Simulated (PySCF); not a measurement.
Gas-phase reaction: GaHCl2 + GaCl = GaH + GaCl3

Energies from PySCF, thermal terms from the rigid-rotor harmonic-oscillator model, ideal gas at 1 bar. † marks an energy on the PBE0/def2-TZVP geometry and frequencies; other levels use their own. MP2 and CCSD(T) freeze the core. 6-31G* has spherical d functions here. All species are closed-shell singlets. B3LYP is the form with VWN-RPA correlation. Ga: all electrons, no relativistic terms. GaHCl2, GaH: computed as isolated molecules; such fragments, hydroxides, amides, oligomers or adducts are transient or little studied in the gas. MP2 isn't extrapolated to the basis-set limit. CCSD(T) isn't extrapolated to the basis-set limit.

```json
[
 {"level": "B3LYP/6-31G*", "ΔH°(298 K), kJ": "___"},
 {"level": "CCSD(T)/def2-SVP†", "ΔH°(298 K), kJ": "89"},
 {"level": "CCSD(T)/def2-TZVPP†", "ΔH°(298 K), kJ": "___"},
 {"level": "MP2/def2-TZVPP†", "ΔH°(298 K), kJ": "___"},
 {"level": "PBE/def2-SVP", "ΔH°(298 K), kJ": "111"},
 {"level": "PBE0/def2-QZVP†", "ΔH°(298 K), kJ": "108"},
 {"level": "ωB97X-V/def2-TZVP†", "ΔH°(298 K), kJ": "102"}
]
```

Complete the blanks.


- B3LYP/6-31G*, ΔH°(298 K), kJ: 113
- CCSD(T)/def2-TZVPP†, ΔH°(298 K), kJ: 97
- MP2/def2-TZVPP†, ΔH°(298 K), kJ: 102
